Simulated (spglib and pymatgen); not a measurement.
Space group Pnma (No. 62); a = 7.198 Å, b = 4.408 Å, c = 7.629 Å, α = 90.00°, β = 90.00°, γ = 90.00°

```json
[
 {"atom": "Sm", "site": "4c", "symmetry": ".m.", "x": "0.4961", "y": "0.2500", "z": "0.2043"},
 {"atom": "Ge", "site": "4c", "symmetry": ".m.", "x": "0.1882", "y": "0.7500", "z": "0.0871"},
 {"atom": "Pt", "site": "4c", "symmetry": ".m.", "x": "0.2035", "y": "0.2500", "z": "0.9159"}
]
```

List all atoms of the conventional cell.

12 atoms, in fractional coordinates:

```tsv
atom	x	y	z
Sm	0.0039	0.7500	0.7043
Sm	0.4961	0.2500	0.2043
Sm	0.5039	0.7500	0.7957
Sm	0.9961	0.2500	0.2957
Ge	0.1882	0.7500	0.0871
Ge	0.3118	0.2500	0.5871
Ge	0.6882	0.7500	0.4129
Ge	0.8118	0.2500	0.9129
Pt	0.2035	0.2500	0.9159
Pt	0.2965	0.7500	0.4159
Pt	0.7035	0.2500	0.5841
Pt	0.7965	0.7500	0.0841
```

Coordinates from mp-20293 of the Materials Project (computed, not measured). (spglib and pymatgen; tolerance 0.01 Å.)
